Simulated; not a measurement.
# Quick settings and what they miss: InSnBr₃ (P1, 10 atoms in the cell)

Self-consistent single point.

```
CELL_PARAMETERS angstrom
      4.08916     2.36088     6.77676
     -4.08916     2.36088     6.77676
      0.00000    -4.72175     6.77676
ATOMIC_POSITIONS crystal
  In 0.70644 0.69788 0.71306
  In 0.19992 0.20720 0.20595
  Sn 0.00990 0.00198 0.99733
  Sn 0.49848 0.50402 0.50168
  Br 0.78745 0.14149 0.33855
  Br 0.33895 0.78230 0.13954
  Br 0.14160 0.33904 0.78117
  Br 0.83817 0.64230 0.28478
  Br 0.63976 0.28474 0.84068
  Br 0.28237 0.84206 0.64028
```

Level of theory: PBEsol, default PAW files made with PBE (plane waves).

Base settings: basis.ecutwfc = 420 eV; kpoints.mp_grid.grid = 2 2 2; hamiltonian.xc = pbesol; hamiltonian.pseudopotentials = {kind: paw} (the program's default PAW files); scf.occupations.method = fixed.

Tight run (finer mesh or higher cutoff; not a proven limit): basis.ecutwfc: 420 eV → 590 eV; kpoints.mp_grid.grid: 2 2 2 → 3 3 3; scf.convergence.dr2_threshold: default (1e-07 eV) → 1e-09 eV. It gave top of the valence band (on the code's own zero) 2.76 eV; gap on the k-point mesh 1.70 eV; pressure -1.53 GPa; largest force (vector length) 0.311 eV/Å.

Quick runs, as changes from the base:
- A: the base itself
- B: basis.ecutwfc: 420 eV → 210 eV
- C: basis.ecutwfc: 420 eV → 250 eV; kpoints.mp_grid.grid: 2 2 2 → 3 3 3; scf.occupations.method: fixed → cold; kpoints.mp_grid.shift: default → 0.5 0.5 0.5; scf.occupations.width: default → 0.136 eV

Gaps are read on each run's own mesh, which may miss the band edges.

The count of work is k-points × plane waves × bands × iterations; it is no time. 

Pressures in the table are the program's without its Pulay estimate, at a fixed set of plane waves; the tight run's value above holds the estimate.

The starting cell comes from a database of computed structures (which also holds hypothetical and non-ambient phases and stackings), without a prior relaxation at this level. Its atoms were displaced at random from the sites of space group no. 161.

| run | energy less tight (meV/atom) | pressure less tight (GPa) | largest miss in a force vector (eV/Å) | gap on the mesh less tight (eV) | count of work / tight |
|---|---|---|---|---|---|
| A | 3.3 | 0.02 | 0.027 | -0.003 | 0.27 |
| B | 2030.2 | -46.65 | 0.072 | 0.155 | 0.11 |
| C | 378.6 | -11.45 | 0.044 | 0.395 | 0.21 |

Among the runs at the tight run's level, the energy misses run from 3.3 to 2030.2 meV/atom.

Left out of this page: 3 runs of the series outside the window shown, repeating another row's setting, or not comparable.

Keys are those of the program.
